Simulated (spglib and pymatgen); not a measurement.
## Ho3(GePd)4 in Immm

```cif
data_Ge8Ho6Pd8
_chemical_formula_sum 'Ho6 Ge8 Pd8'
_space_group_name_H-M_alt 'Immm'
_space_group_IT_number 71
_space_group_name_Hall '-I 2 2'
_cell_length_a 4.14350
_cell_length_b 7.05449
_cell_length_c 13.85307
_cell_angle_alpha 90.000
_cell_angle_beta 90.000
_cell_angle_gamma 90.000
loop_
_atom_site_label
_atom_site_type_symbol
_atom_site_symmetry_multiplicity
_atom_site_Wyckoff_symbol
_atom_site_fract_x
_atom_site_fract_y
_atom_site_fract_z
_atom_site_occupancy
Ho1 Ho 4 j 0.00000 0.50000 0.12556 1
Ho2 Ho 2 a 0.00000 0.00000 0.00000 1
Ge1 Ge 4 i 0.00000 0.00000 0.21840 1
Ge2 Ge 4 h 0.00000 0.18851 0.50000 1
Pd1 Pd 8 l 0.00000 0.29913 0.32403 1
```

Task: How many optical modes are there at Γ, of which symmetry, and which show in IR and Raman spectra?

Result: Point group mmm, 11 atoms in the primitive cell, 33 modes. Γ = 5Ag + 2B1g + 3B2g + 5B3g + Au + 6B1u + 6B2u + 5B3u. Acoustic: B1u + B2u + B3u. IR active: 5B1u + 5B2u + 4B3u. Raman active: 5Ag + 2B1g + 3B2g + 5B3g. Silent: Au. (Labels as in phonopy's character tables, standard setting.)

Structure: Materials Project mp-3354, relaxed with DFT. Worked out with spglib and pymatgen to 0.01 Å.
